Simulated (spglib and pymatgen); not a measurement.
Simulated powder pattern, Cu Kα1, λ = 1.54056 Å (kinematic, ideal powder, no thermal factors, no anomalous dispersion; the 14 strongest lines at most, above 1 %, up to 2θ = 90°):

```json
[
 {"2θ (°)": "29.43", "I/Imax (%)": "7.3"},
 {"2θ (°)": "35.06", "I/Imax (%)": "6.8"},
 {"2θ (°)": "39.43", "I/Imax (%)": "95"},
 {"2θ (°)": "39.66", "I/Imax (%)": "100"},
 {"2θ (°)": "40.98", "I/Imax (%)": "12"},
 {"2θ (°)": "44.89", "I/Imax (%)": "36"},
 {"2θ (°)": "46.53", "I/Imax (%)": "55"},
 {"2θ (°)": "66.64", "I/Imax (%)": "35"},
 {"2θ (°)": "68.22", "I/Imax (%)": "7.7"},
 {"2θ (°)": "79.09", "I/Imax (%)": "11"},
 {"2θ (°)": "79.23", "I/Imax (%)": "12"},
 {"2θ (°)": "81.32", "I/Imax (%)": "13"},
 {"2θ (°)": "81.76", "I/Imax (%)": "16"},
 {"2θ (°)": "85.44", "I/Imax (%)": "8.3"}
]
```

Which structure gives this pattern?
(A) MnPd3, I4/mmm (No. 139), a = b = 3.9215 Å, c = 15.5648 Å, α = β = γ = 90.00°
(B) P2Pd, C2/c (No. 15), a = 6.8900 Å, b = 5.8575 Å, c = 5.8812 Å, α = γ = 90.00°, β = 121.70°
(C) MnPd2, Pnma (No. 62), a = 5.5387 Å, b = 4.0350 Å, c = 8.2413 Å, α = β = γ = 90.00°
(D) Mn3Pd5, Cmmm (No. 65), a = 7.1691 Å, b = 8.1679 Å, c = 4.0991 Å, α = β = γ = 90.00°

C, MnPd2, Pnma (No. 62), a = 5.5387 Å, b = 4.0350 Å, c = 8.2413 Å, α = β = γ = 90.00°

Other candidates: P2Pd, DFT-relaxed, Materials Project mp-28266; Mn3Pd5, DFT-relaxed, Materials Project mp-1078895; MnPd3, DFT-relaxed, Materials Project mp-31138.

Coordinates from mp-1102640 of the Materials Project (computed, not measured). By spglib and pymatgen, symprec 0.01 Å.
